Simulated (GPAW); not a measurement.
# N K-edge XANES of rock-salt (TiN)₁₋ₓ(TaN)ₓ at x = 0.875, part 2 of 3

Aim: the N K edge in rock-salt (TiN)₁₋ₓ(TaN)ₓ at x = 0.875, one member of a composition series.

GPAW 26.7.0; X-ray absorption from dipole matrix elements to empty bands, plane-wave PAW LDA.

So far. Step 3 (Ground state of the crystal): The mesh shows no gap, so the system is treated as a metal and the core electron is put at the Fermi level (neutral cell).

**5. Spectrum with XCH, N atom 2**

The holes are 6.1 Å apart. In GPAW the data set carries the hole's charge, so charge=0 means a charged cell and charge=-1 a neutral one. The excited electron is kept in the cell, where it fills the lowest empty states and screens the hole. After the field has converged, empty bands are computed with the density fixed and the dipole matrix elements are summed.

The absorber has 1 Ti at 2.15 Å, 3 Ta at 2.16 Å, 1 Ta at 2.17 Å and 1 Ta at 2.19 Å (octahedral).

File xas.py:

```python
import numpy as np
from ase import Atoms
from ase.parallel import parprint, paropen
from gpaw import GPAW, PW, FermiDirac, Mixer, MixerDif, setup_paths
from gpaw.test import gen
setup_paths.insert(0, '.')
gen('N', name='fch1s', xcname='LDA', corehole=(1, 0, 1), write_xml=True)
from gpaw.mpi import world
world.barrier()

atoms = Atoms('TaNTaNTaNTaNTaNTaNTiNTaN',
    cell=[[0, 4.3275, 4.3275],
     [4.3275, 0, 4.3275],
     [4.3275, 4.3275, 0]],
    scaled_positions=[[0.0218139, 0.9982912, 0.9912863],
     [0.7431393, 0.2445154, 0.2419557],
     [0.996883, 0.0119689, 0.4938896],
     [0.7453658, 0.2411421, 0.7697466],
     [0.9921832, 0.4940344, 0.0247868],
     [0.7376394, 0.7789759, 0.2400233],
     [0.9907619, 0.4950409, 0.4874849],
     [0.7662618, 0.7359227, 0.7491884],
     [0.4884506, 0.9996178, 0.9872599],
     [0.2731291, 0.2409153, 0.2432849],
     [0.4909961, 0.9991787, 0.522963],
     [0.2364815, 0.2829259, 0.7387744],
     [0.495931, 0.5132948, 0.9943344],
     [0.250795, 0.7362226, 0.2645247],
     [0.5239109, 0.4925322, 0.4922942],
     [0.2492263, 0.7390946, 0.7481458]],
    pbc=True)
atoms.calc = calc = GPAW(legacy_gpaw=True, mode=PW(500, force_complex_dtype=True), xc='LDA', setups={1: 'fch1s'},
    kpts={'size': (5, 5, 5), 'gamma': True}, occupations=FermiDirac(0.1),
    charge=-1, mixer=Mixer(0.1, 5, 50), maxiter=150,
    convergence={'density': 0.0001, 'eigenstates': 1e-6}, txt='scf.txt')
energy = atoms.get_potential_energy() + calc.get_reference_energy()
ef = calc.get_fermi_level()
out = dict(energy=energy, fermi=ef, forces=atoms.get_forces().tolist())
parprint(f'all-electron energy {energy:.4f} eV, Fermi level {ef:.4f} eV')
ev = np.array([[calc.get_eigenvalues(k, s) for k in range(len(calc.get_ibz_k_points()))] for s in range(calc.get_number_of_spins())])
out['homo'], out['lumo'], out['counts'] = ev[ev < ef].max(), ev[ev > ef].min(), sorted(set((ev < ef).sum((0, 2)).tolist()))
out['filled'] = (ev[:, 0] < ef).sum(1).tolist()

from ase.units import Ha
from gpaw.xas import dipole_matrix_elements
nb = int(calc.get_number_of_electrons() / 2) + 125
top, nb = nb, nb + 8 + nb // 12
nscf = calc.fixed_density(kpts={'size': (6, 6, 6), 'gamma': True}, nbands=nb,
    convergence={'bands': top, 'eigenstates': 5e-3}, maxiter=60, txt='nscf.txt')
cell = atoms.cell.array
ops = [cell.T @ U.T @ np.linalg.inv(cell.T) for U in nscf.wfs.kd.symmetry.op_scc]
E = np.arange(-6, 30, 0.1)
fwhm = np.interp(E, [4, 25], [0.9, 3.5])
Y, X, zero, highest = 0, 0, 1e9, 1e9
for spin in range(nscf.get_number_of_spins()):
    wfs = nscf.wfs
    mine = wfs.bd.get_slice()  # this rank's bands
    A = dipole_matrix_elements(wfs.setups[1])
    eps = np.zeros((wfs.kd.nibzkpts, nb))
    d = np.zeros((3, A.shape[1], wfs.kd.nibzkpts, nb), complex)
    for kpt in wfs.kpt_u:
        if kpt.s == spin and 1 in kpt.P_ani:
            eps[kpt.k, mine] = kpt.eps_n * Ha
            d[:, :, kpt.k, mine] = (kpt.weight * wfs.nspins / 2) ** 0.5 * np.inner(A, kpt.P_ani[1])
    world.sum(eps)
    world.sum(d)
    T = np.einsum('amkn,bmkn->abkn', d, d.conj()).real
    T = sum(np.einsum('ai,ijkn,bj->abkn', R, T, R) for R in ops) / len(ops)
    empty = eps > ef
    zero, highest = min(zero, eps[empty].min()), min(highest, eps[:, top - 1].min())
    lines = [(eps, T, empty)] if spin == 0 else lines + [(eps, T, empty)]
for eps, T, empty in lines:
    f = np.einsum('aakn->akn', T).reshape(3, -1)
    x = eps.ravel() - zero
    w = np.interp(x, E, fwhm) / 2.35482
    g = np.exp(-0.5 * ((E[:, None] - x) / w) ** 2) / (w * (2 * np.pi) ** 0.5)
    Y = Y + (f * empty.ravel()) @ g.T
    X = X + (f * ~empty.ravel()) @ g.T
out.update(E=E.round(2).tolist(), xas=Y.tolist(), xes=X.tolist(), zero=zero, valid=highest - zero, nk=len(eps), nb=nb)
for i in range(0, len(E), 10):
    parprint(f'{E[i]:7.2f}', *(f'{v:10.3e}' for v in Y[:, i]))
import json
with paropen('out.json', 'w') as f:
    json.dump(out, f)
```

On the command line:

```bash
OMP_NUM_THREADS=1 mpirun -n 4 gpaw python xas.py
```

Numbers of over 12 decimals in the logs are rounded to 6 here.

Output:

```text
Input parameters:
  charge: -1
  convergence: {density: 0.0001,
                eigenstates: 1e-06}
  kpts: {gamma: True,
         size: (5, 5, 5)}
  maxiter: 150
  mixer: {backend: pulay,
          beta: 0.1,
          method: separate,
          nmaxold: 5,
          weight: 50}
  mode: {ecut: 500.0,
         force_complex_dtype: True,
         name: pw}
  occupations: {fixmagmom: False,
                name: fermi-dirac,
                width: 0.1}
  setups: {1: fch1s}

Initialize ...

[... PAW data sets ...]

Reference energy: -3001980.441432  # eV

Spin-paired calculation

[... convergence settings ...]
Symmetries present (total): 1
  [... symmetry matrices ...]

125 k-points: 5 x 5 x 5 Monkhorst-Pack grid
63 k-points in the irreducible part of the Brillouin zone
       k-points in crystal coordinates                weights
   0:     0.00000000    0.00000000    0.00000000          1/125
   1:     0.00000000    0.00000000    0.20000000          2/125
   2:     0.00000000    0.00000000    0.40000000          2/125
   3:     0.00000000    0.20000000   -0.40000000          2/125
   4:     0.00000000    0.20000000   -0.20000000          2/125
   5:     0.00000000    0.20000000    0.00000000          2/125
   6:     0.00000000    0.20000000    0.20000000          2/125
   7:     0.00000000    0.20000000    0.40000000          2/125
   8:     0.00000000    0.40000000   -0.40000000          2/125
   9:     0.00000000    0.40000000   -0.20000000          2/125
          ...
  62:     0.40000000    0.40000000    0.40000000          2/125

Wave functions: Plane wave expansion
  Cutoff energy: 500.000 eV
  Number of coefficients (min, max): 4083, 4125
  Pulay-stress correction: 0.000000 eV/Ang^3 (de/decut=0.000000)
  Using FFTW library
  Wavefunction extrapolation:
    Improved wavefunction reuse through dual PAW basis

Occupation numbers: Fermi-Dirac:
  width: 0.1000  # eV

Eigensolver
   Davidson(niter=2)

Densities:
  Coarse grid: 32*32*32 grid
  Fine grid: 64*64*64 grid
  Total Charge: 0.000000

Density mixing:
  Method: separate
  Backend: pulay
  Linear mixing parameter: 0.1
  old densities: 5
  Width of damping distribution: 1.1
  Damping of long wavelength oscillations: 50

[... Hamiltonian set-up ...]
Number of atoms: 16
Number of atomic orbitals: 136
Number of bands in calculation: 91
Number of valence electrons: 144
Bands to converge: occupied

... initialized

Initializing position-dependent things.

Density initialized from atomic densities
Creating initial wave functions:
  91 bands from LCAO basis set

               Ta   N     Ta
         Ta   N     Ta
          Ta   N     Ti
              Ta         Ta
        N          N
             N
              N
       N

Atomic positions and initial magnetic moments

Positions:
   0 Ta     8.609897    4.384191    4.414505    ( 0.0000,  0.0000,  0.0000)
   1 N      2.105204    4.262999    4.274076    ( 0.0000,  0.0000,  0.0000)
   2 Ta     2.189103    6.451318    4.365807    ( 0.0000,  0.0000,  0.0000)
   3 N      4.374621    6.556649    4.269113    ( 0.0000,  0.0000,  0.0000)
   4 Ta     2.245199    4.400938    6.431607    ( 0.0000,  0.0000,  0.0000)
   5 N      4.409719    4.230835    6.563153    ( 0.0000,  0.0000,  0.0000)
   6 Ta     4.251880    6.397113    6.429812    ( 0.0000,  0.0000,  0.0000)
[...]
13 N      4.330734    2.230046    4.271319    ( 0.0000,  0.0000,  0.0000)
  14 Ta     4.261836    4.397628    4.398658    ( 0.0000,  0.0000,  0.0000)
  15 N      6.436033    4.316128    4.276959    ( 0.0000,  0.0000,  0.0000)

Unit cell:
           periodic     x           y           z      points  spacing
  1. axis:    yes    0.000000    4.327500    4.327500    32     0.1562
  2. axis:    yes    4.327500    0.000000    4.327500    32     0.1562
  3. axis:    yes    4.327500    4.327500    0.000000    32     0.1562

  Lengths:   6.120009   6.120009   6.120009
  Angles:   60.000000  60.000000  60.000000

Effective grid spacing dv^(1/3) = 0.1704

iter:   1  -206.126126
iter:   2  -196.209402   -0.54  -1.02
iter:   3  -187.386451   -0.07  -1.14
iter:   4  -187.541325   -0.93  -1.47
iter:   5  -187.578863   -1.69  -1.54
iter:   6  -187.593636c  -1.21  -1.63
iter:   7  -187.449259   -2.29  -2.22
iter:   8  -187.458880   -2.51  -2.36
iter:   9  -187.435518c  -2.57  -2.40
iter:  10  -187.434149c  -3.45  -2.97
iter:  11  -187.432912c  -3.98  -3.04
iter:  12  -187.432519c  -4.65  -3.21
iter:  13  -187.432309c  -4.78  -3.31
iter:  14  -187.432319c  -5.00  -3.61
iter:  15  -187.432309c  -5.87  -3.95
iter:  16  -187.432312c  -6.54c -4.08c

Converged after 16 iterations.

Dipole moment: (-0.969079, 0.208668, -1.232318) |e|*Ang

Energy contributions relative to reference atoms: (reference = -3001980.441432)

Kinetic:       +162.052790
Potential:     -156.536575
External:        +0.000000
XC:            -190.513308
Entropy (-ST):   -0.177820
Local:           -2.346309
SIC:             +0.000000
--------------------------
Free energy:   -187.521222
Extrapolated:  -187.432312

Showing only first 2 kpts
 Kpt  Band  Eigenvalues  Occupancy
  0    70     15.67068    0.03675
  0    71     15.71918    0.02279
  0    72     16.31516    0.00006
  0    73     16.69440    0.00000

  1    70     15.26633    1.03259
  1    71     15.83182    0.00744
  1    72     15.96613    0.00195
[...]
Fermi level: 15.27285

No gap
No difference between direct/indirect transitions

Forces in eV/Ang:
  0 Ta   -1.45280    0.18404    0.11037
  1 N    -0.47599   -0.65679   -0.46483
  2 Ta    0.06046    0.72993    0.03760
  3 N     0.26235    0.20978   -0.00569
  4 Ta    0.16872    0.08745    0.81095
  5 N     0.22342    0.01424    0.24921
  6 Ta    0.12027    0.01479    0.04366
[...]
13 N    -0.09549    0.04021   -0.04156
 14 Ta    0.83105    0.12269    0.22667
 15 N     0.06258   -0.09179    0.06062
Scalar-relativistic atomic LDA calculation for N (Nitrogen, Z=7)
Core hole in 1s state (1s occupation: 1.0)
300 radial gridpoints.
|------------------------------------------------|
|------------------------------------------------|
[... the atom generator's iteration count ...]

Energy contributions:
-------------------------
Kinetic:      +38.530757
XC:            -4.452581
Potential:    -72.816894
-------------------------
Total:        -38.738717

state      eigenvalue         ekin         rmax
-----------------------------------------------
1s^1.0 :   -16.643762    23.347388        0.145
2s^2.0 :    -1.332146     3.154276        0.915
2p^3.0 :    -0.925852     2.958273        0.782
-----------------------------------------------
(units: Bohr and Hartree)

Generating PAW setup
Kinetic energy of the core from tauc = 23.362075
Cutoffs:
rc(s)=1.140
rc(p)=1.000
rc(d)=1.090
rc(vbar)=1.120
rc(comp)=1.090
rc(nct)=1.140

Kinetic energy of the core states: 23.347388
Charge: 1.0
Core electrons: 1.0
Valence electrons: 5.0
Pseudo-core charge: 0.003881
Shape function alpha=8.417
Pseudo-electron charge 4.904142
state    eigenvalue         norm
--------------------------------
2s(2) :    -1.332146     1.098259
*s    :    -0.332146
2p(3) :    -0.925852     0.901248
*p    :     0.074148
*d    :     0.000000
--------------------------------

Diagonalizing with gridspacing h=0.050

state   all-electron     PAW
-------------------------------
2s:      -1.332146    -1.333594
2p:      -0.925852    -0.929974
*d:                   -0.063788
*f:                   -0.013854
-------------------------------
all-electron energy -3002167.8737 eV, Fermi level 15.2729 eV
[...]
27.00  1.220e-04  1.339e-04  1.208e-04
  28.00  1.303e-04  1.499e-04  1.288e-04
  29.00  1.336e-04  1.531e-04  1.322e-04
```

Run time: 9.6 min. Hardware: 4 MPI ranks of Arm Neoverse V2, shared host; peak memory 1.1 GiB; 38 min of CPU time.

The N K spectrum, N atom 2, excited-electron core hole (neutral cell) (energy from the lowest empty level; intensity scaled to a mean of 1 over the first 20 eV):

| E (eV) | isotropic | ε ∥ x | ε ∥ y | ε ∥ z |
| --- | --- | --- | --- | --- |
| -2.0 | 0.00 | 0.00 | 0.00 | 0.00 |
| -1.0 | 0.00 | 0.00 | 0.00 | 0.00 |
| 0.0 | 0.51 | 0.48 | 0.55 | 0.50 |
| 1.0 | 1.53 | 1.28 | 2.04 | 1.26 |
| 2.0 | 1.93 | 1.63 | 2.52 | 1.64 |
| 3.0 | 1.53 | 1.63 | 1.28 | 1.69 |
| 4.0 | 1.33 | 1.40 | 1.17 | 1.43 |
| 5.0 | 1.47 | 1.47 | 1.50 | 1.44 |
| 6.0 | 1.58 | 1.70 | 1.37 | 1.68 |
| 7.0 | 1.46 | 1.93 | 0.58 | 1.88 |
| 8.0 | 1.21 | 1.42 | 0.79 | 1.40 |
| 9.0 | 1.15 | 1.18 | 1.11 | 1.17 |
| 10.0 | 1.10 | 1.12 | 1.07 | 1.12 |
| 11.0 | 1.20 | 1.21 | 1.18 | 1.21 |
| 12.0 | 0.87 | 0.81 | 0.98 | 0.82 |
| 13.0 | 0.64 | 0.53 | 0.85 | 0.54 |
| 14.0 | 0.52 | 0.44 | 0.69 | 0.44 |
| 15.0 | 0.50 | 0.45 | 0.61 | 0.45 |
| 16.0 | 0.52 | 0.49 | 0.57 | 0.49 |
| 17.0 | 0.40 | 0.40 | 0.40 | 0.41 |
| 18.0 | 0.26 | 0.26 | 0.25 | 0.27 |
| 19.0 | 0.24 | 0.24 | 0.23 | 0.24 |
| 20.0 | 0.28 | 0.29 | 0.27 | 0.29 |
| 21.0 | 0.33 | 0.34 | 0.31 | 0.34 |
| 22.0 | 0.41 | 0.41 | 0.41 | 0.42 |
| 23.0 | 0.57 | 0.56 | 0.59 | 0.56 |
| 24.0 | 0.76 | 0.74 | 0.78 | 0.74 |
| 25.0 | 0.88 | 0.87 | 0.90 | 0.87 |
| 26.0 | 0.94 | 0.93 | 0.97 | 0.92 |
| 27.0 | 1.02 | 0.99 | 1.08 | 0.98 |
| 28.0 | 1.10 | 1.05 | 1.21 | 1.04 |
| 29.0 | 1.13 | 1.08 | 1.24 | 1.07 |

Main maxima below 24 eV (height): 1.7 eV (2.02), 6.2 eV (1.59), 8.5 eV (1.25) and 10.7 eV (1.23). A K edge sees empty p states; the first features are N p mixed into the empty d states of the Ta and Ti neighbours, and the broad ones above probably into the cations' higher empty bands.

The total-energy difference is 402.55 eV. One term is added: -7.76 eV, since the hole is spin-paired here and a spin-polarised one costs that much less in the free atom (computed apart). The photon energy is then 394.79 eV. The functional leaves an error in such absolute values: in the free atom LDA prices this hole 3.5 eV below PBE (computed apart), and PBE is itself good to a few eV.

**6. Reference energy of the cell**

The absorbing element, whose data set is made anew, changes for the next run, so it gets a reference energy of its own.

File scf.py:

```python
import numpy as np
from ase import Atoms
from ase.parallel import parprint, paropen
from gpaw import GPAW, PW, FermiDirac, Mixer, MixerDif, setup_paths
from gpaw.test import gen
setup_paths.insert(0, '.')
gen('Ti', name='nch1s', xcname='LDA', corehole=(1, 0, 0), write_xml=True)
from gpaw.mpi import world
world.barrier()

atoms = Atoms('TaNTaNTaNTaNTaNTaNTiNTaN',
    cell=[[0, 4.3275, 4.3275],
     [4.3275, 0, 4.3275],
     [4.3275, 4.3275, 0]],
    scaled_positions=[[0.0218139, 0.9982912, 0.9912863],
     [0.7431393, 0.2445154, 0.2419557],
     [0.996883, 0.0119689, 0.4938896],
     [0.7453658, 0.2411421, 0.7697466],
     [0.9921832, 0.4940344, 0.0247868],
     [0.7376394, 0.7789759, 0.2400233],
     [0.9907619, 0.4950409, 0.4874849],
     [0.7662618, 0.7359227, 0.7491884],
     [0.4884506, 0.9996178, 0.9872599],
     [0.2731291, 0.2409153, 0.2432849],
     [0.4909961, 0.9991787, 0.522963],
     [0.2364815, 0.2829259, 0.7387744],
     [0.495931, 0.5132948, 0.9943344],
     [0.250795, 0.7362226, 0.2645247],
     [0.5239109, 0.4925322, 0.4922942],
     [0.2492263, 0.7390946, 0.7481458]],
    pbc=True)
atoms.calc = calc = GPAW(legacy_gpaw=True, mode=PW(500, force_complex_dtype=True), xc='LDA', setups={12: 'nch1s'},
    kpts={'size': (5, 5, 5), 'gamma': True}, occupations=FermiDirac(0.1),
    charge=0, mixer=Mixer(0.1, 5, 50), maxiter=150,
    convergence={'density': 0.0001, 'eigenstates': 1e-6}, txt='scf.txt')
energy = atoms.get_potential_energy() + calc.get_reference_energy()
ef = calc.get_fermi_level()
out = dict(energy=energy, fermi=ef, forces=atoms.get_forces().tolist())
parprint(f'all-electron energy {energy:.4f} eV, Fermi level {ef:.4f} eV')
ev = np.array([[calc.get_eigenvalues(k, s) for k in range(len(calc.get_ibz_k_points()))] for s in range(calc.get_number_of_spins())])
out['homo'], out['lumo'], out['counts'] = ev[ev < ef].max(), ev[ev > ef].min(), sorted(set((ev < ef).sum((0, 2)).tolist()))
out['filled'] = (ev[:, 0] < ef).sum(1).tolist()
import json
with paropen('out.json', 'w') as f:
    json.dump(out, f)
```

On the command line:

```bash
OMP_NUM_THREADS=1 mpirun -n 4 gpaw python scf.py
```

Output:

```text
Input parameters:
  convergence: {density: 0.0001,
                eigenstates: 1e-06}
  kpts: {gamma: True,
         size: (5, 5, 5)}
  maxiter: 150
  mixer: {backend: pulay,
          beta: 0.1,
          method: separate,
          nmaxold: 5,
          weight: 50}
  mode: {ecut: 500.0,
         force_complex_dtype: True,
         name: pw}
  occupations: {fixmagmom: False,
                name: fermi-dirac,
[...]
4s(2) :    -0.168799     0.990650
3p(6) :    -1.425558     0.436626
4p(0) :    -0.056429     0.981035
3d(2) :    -0.164024     0.588737
*d    :     0.835976
--------------------------------

Diagonalizing with gridspacing h=0.050

state   all-electron     PAW
-------------------------------
3s:      -2.287902    -2.288205
3p:      -1.425558    -1.426242
3d:      -0.164024    -0.164519
*f:                    0.065395
-------------------------------
all-electron energy -3002570.4265 eV, Fermi level 15.1413 eV
[key lines of the parts left out:]
Converged after 17 iterations.
Dipole moment: (-0.769933, 0.197436, -1.249268) |e|*Ang
Free energy:   -173.322711
Fermi level: 15.14130
```

Wall time 2.8 min (4 MPI ranks); peak memory 0.47 GiB; 11 min of CPU time.

Reference energy: -3002570.427 eV with the cores included.

[end of part 2 of 3]

[Banner, clock and machine lines of the logs are left out without a mark of their own.]

[Logs are printed without paths, hosts, clocks, repeated set-up lines and the standing remarks that a program may print on its own settings, such as how far it seeks lower states.]

[Hosts, paths, dates, database ids (printed as entryN), source tags and the programs' standing remarks are cut or masked in the printed files.]

[Lists of maxima count a maximum above −3 eV only where it reaches 4 % of the highest in the window and stands out from its surroundings by 2 % of it (1.5 % where it reaches 55 %); shoulders and weaker maxima are passed over, and of the rest the first, up to two pre-edge ones and the few strongest are named.]
